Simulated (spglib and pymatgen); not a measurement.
Space group P4/mbm (No. 127); a = b = 9.2869 Å, c = 2.8989 Å, α = β = γ = 90.00°

```tsv
atom	site	symmetry	x	y	z
Mg	4g	m.2m	0.3234	0.1766	0.0000
Be	2a	4/m..	0.0000	0.0000	0.0000
B	4g	m.2m	0.1302	0.3698	0.0000
Ir	2c	m.mm	0.0000	0.5000	0.5000
Ir	8j	m..	0.0682	0.2069	0.5000
```

### Question
What layers does a cut along (001) meet, and what is the surface unit cell?

### Answer
Surface mesh 9.287 Å × 9.287 Å, angle 90.0°, area 86.25 Å². The stacking repeats (up to a lateral shift) every 2.899 Å. Layers (atoms within 0.1 Å grouped), per mesh:

| layer | height (Å) | atoms | gap to next (Å) |
|---|---|---|---|
| 1 | 0.00 | B4 Be2 Mg4 | 1.45 |
| 2 | 1.45 | Ir10 | 1.45 |

Structure: Materials Project mp-1105674, relaxed with DFT. (spglib and pymatgen; tolerance 0.01 Å.)
